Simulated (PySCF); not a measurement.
Gas-phase reaction: 3 AlH₃.NH₃ + N₂ = 3 AlH + 5 NH₃

Method: PySCF energies (xtb for GFN2) plus ideal-gas RRHO corrections (1 bar). † marks an energy on the PBE0/def2-TZVP geometry and frequencies; other levels use their own. All species are closed-shell singlets. Adducts (AlH₃.NH₃) have no counterpoise correction, and HF, PBE, BLYP, B3LYP and PBE0 lack dispersion. AlH₃.NH₃: computed as isolated molecules; such fragments, hydroxides, amides, oligomers or adducts are transient or little studied in the gas.

| level | ΔH°(298 K), kJ |
|---|---|
| GFN2-xTB | ? |
| M06-2X/def2-TZVP† | 611 |
| PBE/def2-SVP | ? |
| LDA/def2-TZVP† | 653 |
| ωB97X-V/def2-TZVP† | 679 |

Question: What belongs in the gaps?

Answer: 
- GFN2-xTB, ΔH°(298 K), kJ: 960
- PBE/def2-SVP, ΔH°(298 K), kJ: 695
